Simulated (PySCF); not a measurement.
Gas-phase reaction: SnH₄ ⇌ SnH₂ + 2 H

Computed with PySCF (xtb for GFN2) and rigid-rotor harmonic-oscillator thermochemistry at 1 bar. † marks an energy on the PBE0/def2-TZVP geometry and frequencies; other levels use their own. CCSD(T) freezes the core. Open shells (unrestricted): H (multiplicity 2); the rest are closed-shell singlets. GFN2 has no spin-polarisation term. Sn: scalar-relativistic def2 core potential, no spin-orbit coupling. SnH₂: computed as isolated molecules; such fragments, hydroxides, amides, oligomers or adducts are transient or little studied in the gas. CCSD(T) isn't extrapolated to the basis-set limit.

PBE0/def2-QZVP† gives ΔH°(298 K) = 507 kJ.

Q: What do GFN2-xTB, M06-2X/def2-TZVP†, CCSD(T)/def2-TZVPP† give?

A: GFN2-xTB: 492 kJ; M06-2X/def2-TZVP†: 507 kJ; CCSD(T)/def2-TZVPP†: 524 kJ. For scale, ΔH°(298 K) is 507 kJ at this level, 520 kJ at ωB97M-V/def2-TZVP†, and runs from 411 to 571 kJ over the 18 levels computed.
